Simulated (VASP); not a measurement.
# A VASP study of MgZnTe2 (revTPSS + D4): structure first, properties next, part 2 of 4

Wanted: the relaxed cell of MgZnTe2 and its properties. The cell is invented: it takes the structure of COD entry 9008673, MgSe (space group 225 there), with some of its atoms replaced by other elements, volume scaled by an estimate. It may not be a known or stable phase. The atoms of the start are displaced at random from the sites of a R-3m cell.

VASP 6.6.1; revTPSS with D4; plane waves and PAW (Te, Zn, Mg); invented cell.

Still holding for the runs below: The k-mesh is coarse for a metal.

So far. Step 2 (Rough relaxation of the start cell): It ends with a largest force of 0.025 eV/Å and a pressure of -0.14 GPa.

## (3) Relaxing cell and atoms (revTPSS + D4)

Properties are meant for the cell that this level of theory prefers, so cell and atoms are relaxed first (ISIF = 3) until forces and stress are small; EDIFFG sets the threshold.

Input file INCAR:

```
SYSTEM = MgZnTe2
PREC = Accurate
ENCUT = 400
EDIFF = 1E-06
NELM = 100
ISMEAR = -1
SIGMA = 0.05
LREAL = .FALSE.
ALGO = Normal
METAGGA = RTPSS
IVDW = 13
VDW_S6 = 1
VDW_S8 = 1.53089454
VDW_A1 = 0.44880597
VDW_A2 = 4.64042317
LASPH = .TRUE.
NBANDS = 19
LORBIT = 11
LWAVE = .FALSE.
LCHARG = .FALSE.
KPAR = 2
IBRION = 2
NSW = 60
ISIF = 3
EDIFFG = -0.01
```

Input file POSCAR:

```
MgZnTe2
1.0
    2.0274893235      1.1655177770      6.6192037443
   -1.9991422103      1.1538926407      6.6125238331
    0.0041041710     -2.3347999661      6.6186093026
Te Zn Mg
2 1 1
Direct
    0.7518206638      0.7365812241      0.7517693902
    0.2505766480      0.2575616774      0.2539486683
    0.0004671256      0.9955837128      0.0047005712
    0.5000775626      0.4992183858      0.5020873702
```

Input file KPOINTS:

```
Automatic mesh
0
Gamma
7 7 7
0 0 0
```

The projector-augmented-wave data sets are Te, Zn and Mg (PBE family, release 64).

Started as:

```bash
> mpirun -np 2 vasp_std
```

What it wrote:

```text
[banner, memory and clock lines left out]
running    2 mpi-ranks, on    1 nodes
 distrk:  each k-point on    1 cores,    2 groups
 distr:  one band on    1 cores,    1 groups

 POSCAR found type information on POSCAR TeZnMg
 POSCAR found :  3 types and       4 ions
 [... a notice as in an earlier step ...]

 LDA part: xc-table for (None), standard interpolation
 POSCAR, INCAR and KPOINTS ok, starting setup
 FFT: planning ... GRIDC
 FFT: planning ... GRID_SOFT
 FFT: planning ... GRID
 WAVECAR not read
 entering main loop
       N       E                     dE             d eps       ncg     rms          rms(c)
DAV:   1     0.168881012005E+03    0.16888E+03   -0.10456E+04  6536   0.120E+03
DAV:   2     0.417485952203E+02   -0.12713E+03   -0.12325E+03  7173   0.276E+02
DAV:   3     0.304875197454E+02   -0.11261E+02   -0.10931E+02  8351   0.908E+01
DAV:   4     0.302113022558E+02   -0.27622E+00   -0.27450E+00  8511   0.130E+01
DAV:   5     0.302054678140E+02   -0.58344E-02   -0.58336E-02  8974   0.190E+00    0.762E+00
DAV:   6     0.316022517214E+02    0.13968E+01   -0.12387E+01  6569   0.515E+01    0.401E+00
DAV:   7     0.316319251894E+02    0.29673E-01   -0.91739E-01  7658   0.758E+00    0.270E+00
DAV:   8     0.316229369161E+02   -0.89883E-02   -0.15815E-01  7539   0.285E+00    0.135E+00
DAV:   9     0.316252530313E+02    0.23161E-02   -0.12056E-02  7160   0.850E-01    0.679E-01
DAV:  10     0.316241144993E+02   -0.11385E-02   -0.19666E-02  8356   0.121E+00    0.305E-01
DAV:  11     0.316258464226E+02    0.17319E-02   -0.44142E-03  7844   0.671E-01    0.881E-02
DAV:  12     0.316258545353E+02    0.81127E-05   -0.46828E-04  7493   0.137E-01    0.311E-02
DAV:  13     0.316258460441E+02   -0.84912E-05   -0.40647E-05  8344   0.666E-02    0.154E-02
DAV:  14     0.316258442573E+02   -0.17868E-05   -0.23470E-06  6666   0.118E-02    0.105E-02
DAV:  15     0.316258440865E+02   -0.17083E-06   -0.65626E-07  3775   0.614E-03
   1 F= 0.29906420E+02 E0= 0.29910328E+02  d E =0.299064E+02
 curvature:   0.00 expect dE= 0.000E+00 dE for cont linesearch  0.000E+00
 trial: gam= 0.00000 g(F)=  0.142E-03 g(S)=  0.955E-03 ort = 0.000E+00 (trialstep = 0.100E+01)
 search vector abs. value=  0.110E-02
 bond charge predicted
       N       E                     dE             d eps       ncg     rms          rms(c)
DAV:   1     0.316284977293E+02    0.26535E-02   -0.81644E-02  8634   0.375E+00    0.471E-01
DAV:   2     0.316316796557E+02    0.31819E-02   -0.12240E-02  8374   0.223E+00    0.186E-01
DAV:   3     0.316323062925E+02    0.62664E-03   -0.77766E-04  7009   0.215E-01    0.869E-02
DAV:   4     0.316324415421E+02    0.13525E-03   -0.18204E-04  7448   0.113E-01    0.353E-02
DAV:   5     0.316324444883E+02    0.29462E-05   -0.20290E-05  7868   0.474E-02    0.201E-02
DAV:   6     0.316324417693E+02   -0.27189E-05   -0.54245E-06  6823   0.236E-02    0.419E-03
DAV:   7     0.316324416383E+02   -0.13102E-06   -0.48713E-07  3586   0.145E-02
   2 F= 0.29905756E+02 E0= 0.29909682E+02  d E =-.663913E-03
[... from here on, the cycles between the ionic steps are left out ...]
   3 F= 0.29905741E+02 E0= 0.29909668E+02  d E =-.679798E-03
   4 F= 0.29905445E+02 E0= 0.29909406E+02  d E =-.295209E-03
   5 F= 0.29905373E+02 E0= 0.29909380E+02  d E =-.367820E-03
   6 F= 0.29905351E+02 E0= 0.29909343E+02  d E =-.390027E-03
   7 F= 0.29905237E+02 E0= 0.29909233E+02  d E =-.113199E-03
   8 F= 0.29905129E+02 E0= 0.29909131E+02  d E =-.222023E-03
   9 F= 0.29905038E+02 E0= 0.29909034E+02  d E =-.906011E-04
  10 F= 0.29904938E+02 E0= 0.29908921E+02  d E =-.190182E-03
 curvature:  -3.60 expect dE=-0.336E-03 dE for cont linesearch -0.150E-05
 trial: gam= 0.74730 g(F)=  0.167E-04 g(S)=  0.764E-04 ort = 0.102E-04 (trialstep = 0.141E+01)
 search vector abs. value=  0.249E-03
 bond charge predicted
       N       E                     dE             d eps       ncg     rms          rms(c)
DAV:   1     0.316287722761E+02   -0.33479E-02   -0.22722E-02  7291   0.157E+00    0.188E-01
DAV:   2     0.316291725030E+02    0.40023E-03   -0.22523E-03  8276   0.854E-01    0.768E-02
DAV:   3     0.316292836704E+02    0.11117E-03   -0.12145E-04  7218   0.938E-02    0.381E-02
DAV:   4     0.316293185591E+02    0.34889E-04   -0.42610E-05  7169   0.600E-02    0.123E-02
DAV:   5     0.316293208891E+02    0.23300E-05   -0.60407E-06  7061   0.213E-02    0.808E-03
DAV:   6     0.316293222800E+02    0.13909E-05   -0.58470E-07  3682   0.905E-03    0.272E-03
DAV:   7     0.316293227924E+02    0.51236E-06   -0.15300E-07  3457   0.774E-03
  11 F= 0.29904888E+02 E0= 0.29908870E+02  d E =-.500410E-04
 trial-energy change:   -0.000050  1 .order   -0.000058   -0.000142    0.000027
 step:   1.1238(harm=  1.1843)  dis= 0.00209  next Energy=    29.904886 (dE=-0.528E-04)
 reached required accuracy - stopping structural energy minimisation
```

The job ended after 54 min (2 MPI ranks of Intel Xeon Platinum 8488C (Sapphire Rapids), shared host; peak memory 1.1 GiB; 1.8 h of CPU time).

From OUTCAR (step 3):

```text
  LATTYP: Found a triclinic cell.
 ALAT       =     4.0229353962
 B/A-ratio  =     1.0009243150
 C/A-ratio  =     1.7445853813
 COS(alpha) =     0.0011887744
 COS(beta)  =     0.2902099033
 COS(gamma) =     0.4954524888

The static configuration has the point symmetry C_1 .

 Found    172 irreducible k-points:

   k-points           NKPTS =    172   k-points in BZ     NKDIM =    172   number of bands    NBANDS=     19

   dimension x,y,z NGX =    48 NGY =   48 NGZ =   48
   dimension x,y,z NGXF=    96 NGYF=   96 NGZF=   96

   ENCUT  =  400.0 eV  29.40 Ry    5.42 a.u.  11.45 11.42 11.45*2*pi/ulx,y,z

   NELECT =      26.0000    total number of electrons

 E-fermi :   5.5656

 k-point     1 :       0.0000    0.0000    0.0000
  band No.  band energies     occupation
    ...
      9       5.2103      1.99836
     10       5.2185      1.99807
     11       5.3016      1.98986
     12       5.3873      1.94500
     13       5.3903      1.94174
     14       7.5974      0.00000
     15       8.7165      0.00000
     16       9.6871      0.00000
     17       9.7032      0.00000
     18      11.4072      0.00000
    ...

 k-point     2 :       0.1429   -0.0000    0.0000
  band No.  band energies     occupation
    ...
      9       3.6697      2.00000
     10       4.0977      2.00000
     11       4.7702      2.00000
     12       5.1643      1.99935
     13       5.1852      1.99901
     14       8.1624      0.00000
     15       9.1316      0.00000
     16      10.2678      0.00000
     17      10.3708      0.00000
     18      11.1411      0.00000
    ...

  DFT-D4 for vdW energy calculation

  Edisp (eV):   -1.72443

  Total      -0.02739    -0.02569    -0.01684     0.00276    -0.00372     0.00835
  in kB      -0.47277    -0.44340    -0.29077     0.04757    -0.06428     0.14409
  external pressure =       -0.40 kB  Pullay stress =        0.00 kB

  energy-cutoff  :      400.00
  volume of cell :       92.81
      direct lattice vectors                 reciprocal lattice vectors
     2.009629317  1.161241611  6.634446675     0.248791152  0.143533478  0.050244576
    -2.008921483  1.159738546  6.634359584    -0.248900772  0.143719802  0.050238534
    -0.000949381 -2.320766315  6.634424781     0.000106353 -0.287252342  0.050246186

 POSITION                                       TOTAL-FORCE (eV/Angst)
 -----------------------------------------------------------------------------------
      0.01047     -0.01130     14.85818        -0.002025      0.001735      0.002137
      0.00239     -0.00805      5.05917         0.007307     -0.002035     -0.000467
     -2.00301      1.15178      6.64212         0.002723     -0.004105     -0.002172
      0.00897     -0.01080      9.95888        -0.008005      0.004405      0.000501
 -----------------------------------------------------------------------------------
    total drift:                                0.000035     -0.000165      0.000128

  FREE ENERGIE OF THE ION-ELECTRON SYSTEM (eV)
  ---------------------------------------------------
  free  energy   TOTEN  =        29.9048883012 eV

  energy  without entropy=       29.9128513867  energy(sigma->0) =       29.90886984

 total charge
# of ion       s       p       d       tot
------------------------------------------
    1        1.347   2.113   0.027   3.487
    2        1.347   2.113   0.027   3.487
    3        0.501   0.363   9.819  10.683
    4        0.160   0.122   0.029   0.311
--------------------------------------------------
tot          3.355   4.712   9.901  17.968

[... 2 parts as in an earlier step ...]

[... 7 further parts left out ...]
```

CONTCAR:

```
MgZnTe2
   1.00000000000000
     2.0096293173725566    1.1612416109583159    6.6344466745901807
    -2.0089214831784763    1.1597385458969700    6.6343595837157530
    -0.0009493808826217   -2.3207663150599940    6.6344247808185539
  Te              Zn              Mg
     2     1     1
Direct
     0.7475267156606005    0.7422237886704011    0.7498128008140933
     0.2536350866761475    0.2524131334547487    0.2565170571596769
     0.0007184720034210    0.9977748293584136    0.0026757321753205
     0.5010617256598213    0.4965332486164325    0.5035004097509094
```

The steps of the relaxation:

```tsv
step	energy less that of the first step (eV)	largest force (eV/Å)	pressure (GPa)	volume (Å³)
1	0.0000	0.0329	-0.21	93.10
2	-0.0007	0.0311	0.07	92.69
3	-0.0007	0.0311	0.12	92.63
4	-0.0010	0.0282	0.02	92.72
5	-0.0010	0.0257	-0.05	92.85
6	-0.0011	0.0262	-0.01	92.80
7	-0.0012	0.0213	-0.02	92.80
8	-0.0013	0.0163	-0.02	92.80
9	-0.0014	0.0149	0.02	92.75
10	-0.0015	0.0119	0.08	92.65
11	-0.0015	0.0092	-0.04	92.81
```

```tsv
cell as run	before	after	change
a (Å)	7.020	7.029	+0.1 %
b (Å)	7.004	7.028	+0.3 %
c (Å)	7.018	7.029	+0.1 %
α (°)	33.34	33.22	-0.4 %
β (°)	33.48	33.24	-0.7 %
γ (°)	33.37	33.22	-0.4 %
volume (Å³/atom)	23.28	23.20	-0.3 %
```

The atoms that moved most (Å, as changes of fractional coordinates times the final cell):

```tsv
atom	dx	dy	dz	length
Te1	-0.020	0.006	-0.004	0.021
Te2	0.016	-0.008	0.003	0.019
Mg4	0.007	-0.005	-0.002	0.009
Zn3	-0.004	0.008	0.003	0.009
```

Final coordinates:

```xyz
4
Lattice="2.0096 1.1612 6.6344 -2.0089 1.1597 6.6344 -0.0009 -2.3208 6.6344" Properties=species:S:1:pos:R:3 pbc="T T T"
Te    0.0105   -0.0113   14.8582
Te    0.0024   -0.0081    5.0592
Zn   -2.0030    1.1518    6.6421
Mg    0.0090   -0.0108    9.9589
```

Numbers from this step:

```
irreducible k-points            : 172
free energy (TOTEN)             : 29.90 eV
energy at zero smearing         : 29.91 eV
Fermi energy                    : 5.566 eV
pressure                        : -0.04023 GPa
SCF cycles over all ionic steps : 70
```

It ends with a largest force of 0.009 eV/Å and a pressure of -0.04 GPa.

(Continued in part 3 of 4.)

[Lines on the potential files, build, host, timing and source positions are cut from VASP's logs without a mark.]

[Logs are printed without paths, hosts, clocks, repeated set-up lines and the standing remarks that a program may print on its own settings, such as how far it seeks lower states.]

[Hosts, paths, dates, database ids (printed as entryN), source tags and the programs' standing remarks are cut or masked in the printed files.]

[A measured line is paired with the nearest computed mode of its activity, which favours agreement.]

[In band tables of VASP the shares of atoms and orbitals are scaled to a sum of 1 inside the atoms' spheres.]
